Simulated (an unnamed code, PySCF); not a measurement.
The pair A = PH3 (SMILES P) (first 4 atoms), B = C2H3N (SMILES CC#N); geometry from B3LYP-D3(BJ)/def2-TZVP.
(charge 0, multiplicity 1):
```json
[
 {"atom": "P", "x (Å)": "-0.0209", "y (Å)": "-0.2321", "z (Å)": "0.4519"},
 {"atom": "H", "x (Å)": "0.0499", "y (Å)": "-0.3349", "z (Å)": "-0.9615"},
 {"atom": "H", "x (Å)": "-1.4340", "y (Å)": "-0.1580", "z (Å)": "0.4806"},
 {"atom": "H", "x (Å)": "0.1519", "y (Å)": "1.1726", "z (Å)": "0.4632"},
 {"atom": "C", "x (Å)": "0.6715", "y (Å)": "-1.0035", "z (Å)": "4.2017"},
 {"atom": "C", "x (Å)": "-0.2458", "y (Å)": "0.0817", "z (Å)": "3.8966"},
 {"atom": "N", "x (Å)": "-0.9694", "y (Å)": "0.9378", "z (Å)": "3.6411"},
 {"atom": "H", "x (Å)": "1.0331", "y (Å)": "-1.4422", "z (Å)": "3.2712"},
 {"atom": "H", "x (Å)": "1.5207", "y (Å)": "-0.6289", "z (Å)": "4.7737"},
 {"atom": "H", "x (Å)": "0.1646", "y (Å)": "-1.7720", "z (Å)": "4.7856"}
]
```

Cores are frozen in the correlated methods. CBS: X⁻³ extrapolation of the correlation energy, Hartree–Fock from the larger set. MP2 and its Hartree–Fock in aug-cc-pV(T+d)Z are density fitted.

Programs: unnamed code (Gaussian basis) for Hartree–Fock, density functionals and correlated methods; PySCF for the dispersion terms. Values without a source in brackets are computed.

The monomers are drawn apart, rigid, along the line of their centres of mass. Counterpoise-corrected interaction energies (kcal/mol):

| level | R = 4.906 Å | R = 6.293 Å |
|---|---|---|
| PBE/def2-TZVPPD | -0.6984 | -0.2352 |
| PBE-D3(BJ)/def2-TZVPPD | -1.0085 | -0.3097 |
| wB97M-V/def2-TZVPPD | -0.8821 | -0.2924 |
| MP2/CBS(aug-cc-pV(D+d)Z, aug-cc-pV(T+d)Z) + ΔCCSD(T)/aug-cc-pV(D+d)Z | -0.8614 | -0.2835 |

Question: R is the distance of the centres of mass. Find the local exponent m of E ∝ R⁻ᵐ between the two points.

Answer: 
m = ln(E₁/E₂)/ln(R₂/R₁): PBE/def2-TZVPPD 4.4; PBE-D3(BJ)/def2-TZVPPD 4.7; wB97M-V/def2-TZVPPD 4.4; MP2/CBS(aug-cc-pV(D+d)Z, aug-cc-pV(T+d)Z) + ΔCCSD(T)/aug-cc-pV(D+d)Z 4.5. For scale, two fixed dipoles give m = 3, dipole and quadrupole 4, quadrupoles 5, and dispersion or dipole-induced dipole 6 at long range; at these distances several terms mix, and what is left of overlap and damping shifts m, so it need not match one of them.

The unnamed code is a first-principles code.
